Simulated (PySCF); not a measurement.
Gas-phase reaction: HSiNH₂ + 2 H → H₃SiNH₂

Energies from PySCF, thermal terms from the rigid-rotor harmonic-oscillator model, ideal gas at 1 bar. † marks an energy on the PBE0/def2-TZVP geometry and frequencies; other levels use their own. 6-31G* has spherical d functions here. Open shells (unrestricted): H (multiplicity 2); the rest are closed-shell singlets. B3LYP is the form with VWN-RPA correlation. HSiNH₂, H₃SiNH₂: computed as isolated molecules; such fragments, hydroxides, amides, oligomers or adducts are transient or little studied in the gas. The harmonic model lacks anharmonicity and excited electronic states, which grow with temperature; levels with a mode under 35 cm⁻¹ are left out. Internal rotation in HSiNH₂, H₃SiNH₂ is treated as a harmonic vibration of one conformer, which makes the entropy rough.

ΔH° and ΔS° at 298 K: B3LYP/6-31G* -578 kJ, -212 J/K; B3LYP/def2-TZVP† -588 kJ, -210 J/K; BLYP/def2-TZVP† -566 kJ, -210 J/K.

Problem. With the heat capacities included, give log10 K (1 bar) at 500, 800, 1000, 1200, 1800 K from B3LYP/6-31G*, B3LYP/def2-TZVP†, BLYP/def2-TZVP†.

Solution. 
```json
[
 {"T (K)": "500", "B3LYP/6-31G*": "49.1", "B3LYP/def2-TZVP†": "50.3", "BLYP/def2-TZVP†": "48.0"},
 {"T (K)": "800", "B3LYP/6-31G*": "26.2", "B3LYP/def2-TZVP†": "27.0", "BLYP/def2-TZVP†": "25.6"},
 {"T (K)": "1000", "B3LYP/6-31G*": "18.6", "B3LYP/def2-TZVP†": "19.2", "BLYP/def2-TZVP†": "18.1"},
 {"T (K)": "1200", "B3LYP/6-31G*": "13.5", "B3LYP/def2-TZVP†": "14.0", "BLYP/def2-TZVP†": "13.1"},
 {"T (K)": "1800", "B3LYP/6-31G*": "4.9", "B3LYP/def2-TZVP†": "5.4", "BLYP/def2-TZVP†": "4.7"}
]
```
